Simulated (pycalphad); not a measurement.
CALPHAD calculation (pycalphad, COST 507 light-alloy database (1999)), 1 atm. These are 1990s assessments: newer ones move some temperatures and phases. Amounts are mole fractions of atoms.

Task: Give the equilibrium state of Al-76.31Zn (wt.%) at 257 °C.

Result: HCP_ZN, fraction 0.526, with 99.46 Zn wt.%; FCC_A1, fraction 0.474, with 22.9 Zn wt.%.

Task: Give the equilibrium state of Al-76.31Zn (wt.%) at 437 °C.

Result: FCC_A1, fraction 0.608, with 66.2 Zn wt.%; LIQUID, fraction 0.392, with 88.6 Zn wt.%.

FCC_A1 is fcc; HCP_ZN is hcp (Zn).
